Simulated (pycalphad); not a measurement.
CALPHAD calculation (pycalphad, COST 507 light-alloy database (1999)), 1 atm. These are 1990s assessments: newer ones move some temperatures and phases. Amounts are mole fractions of atoms.

Task: Give the equilibrium state of Al-36Sn (at.%) at 400 K.

Result: fcc, fraction 0.639, with <0.01 Sn at.%; bct (Sn), fraction 0.361, with 99.78 Sn at.%.

Task: Give the equilibrium state of Al-36Sn (at.%) at 600 K.

Result: 
```
T = 600.00 K, P = 101325 Pa, N = 1 mol of atoms
G = -25627 J/mol, H = 11316 J/mol, S = 61.57 J/(mol K)  (SER reference)
chemical potentials (J/mol): Al -19991, Sn -35647
phase             fraction      x(Al)      x(Sn)
FCC_A1              0.6176     0.9998   0.000209
LIQUID              0.3824     0.0590     0.9410
```

FCC_A1 is fcc.
